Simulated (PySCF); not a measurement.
Gas-phase reaction: SiCl3OH + 2 H3SiOH = H2SiO + H3SiSiCl3 + 2 H2O

Method: PySCF energies (xtb for GFN2) plus ideal-gas RRHO corrections (1 bar). † marks an energy on the PBE0/def2-TZVP geometry and frequencies; other levels use their own. CCSD(T) freezes the core. 6-31G* has spherical d functions here. All species are closed-shell singlets. B3LYP is the form with VWN-RPA correlation. SiCl3OH, H3SiOH, H2SiO, H3SiSiCl3: computed as isolated molecules; such fragments, hydroxides, amides, oligomers or adducts are transient or little studied in the gas. CCSD(T) isn't extrapolated to the basis-set limit. The harmonic model lacks anharmonicity and excited electronic states, which grow with temperature; levels with a mode under 35 cm⁻¹ are left out. Internal rotation in SiCl3OH, H3SiOH, H3SiSiCl3 is treated as a harmonic vibration of one conformer, which makes the entropy rough. Warning, large T1 diagnostic: H2SiO (CCSD(T)/def2-SVP†).

```tsv
level	ΔE electronic, kJ	ΔH°(298 K), kJ	ΔS°(298 K), J/K	ΔG°(1800 K), kJ
B3LYP/6-31G*	372	369	123	158
CCSD(T)/def2-SVP†	362	359	121	150
GFN2-xTB	311	310	135	83
HF/6-31G*	419	417	120	211
HF/def2-TZVP†	434	431	121	223
M06-2X/def2-TZVP†	406	403	121	195
PBE/def2-TZVP†	336	333	121	125
PBE0/def2-QZVP†	363	360	121	152
PBE0/def2-SVP†	373	370	121	162
r2SCAN/def2-TZVP†	381	378	121	170
ωB97X-V/def2-TZVP†	389	386	121	178
```
ΔH° is lowest at GFN2-xTB and highest at HF/def2-TZVP†. No reference value is set beside these.
